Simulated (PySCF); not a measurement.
C4H4BrF. Atoms are numbered in the order given.

```xyz
10

C     -1.5453    -1.2375     0.8840
C     -0.3694    -0.4581     0.3918
Br    -0.8475     1.2226    -0.4345
C      0.8947    -0.7889     0.4595
C      2.1649    -1.0970     0.5773
F      2.8394    -1.7987    -0.3463
H     -1.2123    -2.1788     1.3436
H     -2.1117    -0.6502     1.6241
H     -2.2297    -1.4629     0.0507
H      2.7939    -0.8210     1.4323
```

Geometry: r2SCAN-D4/def2-SVP. The structure was generated by enumeration, and PubChem lists no compound with its InChIKey, so it may never have been made.

These are PySCF with PBE0/pcSseg-1 values and carry that method's errors.

GIAO shieldings, no solvent; atoms alike by connectivity are averaged. δ = σ(ref) − σ: ¹³C against TMS (σ = 186.3 ppm); ¹⁹F against CFCl3 (σ = 167.2 ppm); ¹H against TMS (σ = 31.56 ppm), references at their B3LYP-D3(BJ)/def2-TZVP geometries, non-relativistic (without spin–orbit terms, shifts of atoms bonded to Cl or Br come out too high).

Computed chemical shifts:
| nucleus | atoms | count | δ (ppm) |
|---|---|---|---|
| ¹³C | C4 | 1 | 205.1 |
| ¹³C | C5 | 1 | 139.8 |
| ¹³C | C2 | 1 | 126.8 |
| ¹³C | C1 | 1 | 32.6 |
| ¹⁹F | F6 | 1 | -150.1 |
| ¹H | H10 | 1 | 7.64 |
| ¹H | H7, H8, H9 | 3 | 2.63 |
